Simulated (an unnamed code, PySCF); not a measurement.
Dissociation curve of AlC (cation, charge +1), lowest triplet found (which spin is the ground state isn't settled by this scan).

Levels of theory: UKS-B3LYP = unnamed code with unrestricted B3LYP/aug-cc-pVDZ; NEVPT2 = unnamed code with SC NEVPT2 on CASSCF(6,8)/aug-cc-pVDZ, frozen core; UKS-B3LYP/3-21G = unrestricted B3LYP/3-21G (PySCF 2.14.0).

Total energies in hartree (comparable only within one method and basis):

| R / Å | UKS-B3LYP | NEVPT2 | UKS-B3LYP/3-21G |
|---|---|---|---|
| 1.43 | -279.87530 | -279.30149 | -278.29367 |
| 1.54 | -279.95306 | -279.38314 | -278.37992 |
| 1.63 | -279.99161 | -279.42410 | -278.42482 |
| 1.70 | -280.01089 | -279.44477 | -278.44828 |
| 1.81 | -280.02826 | -279.46359 | -278.47078 |
| 1.87 | -280.03310 | -279.46890 | -278.47771 |
| 1.93 | -280.03572 | -279.47179 | -278.48198 |
| 1.99 | -280.03674 | -279.47293 | -278.48428 |
| 2.03 | -280.03677 | -279.47299 | -278.48499 |
| 2.15 | -280.03494 | -279.47117 | -278.48456 |
| 2.22 | -280.03314 | -279.46946 | -278.48326 |

The scan ran from 1.43 to 6.71 Å; beyond the distances shown full CI changes its symmetry label. The unrestricted determinant behind UKS-B3LYP is spin-contaminated at 1.43 to 2.15 Å (<S²> up to 2.5, against 2.00 for a pure triplet). The unrestricted determinant behind UKS-B3LYP/3-21G is spin-contaminated at 1.43 to 2.15 Å (<S²> up to 2.6, against 2.00 for a pure triplet).
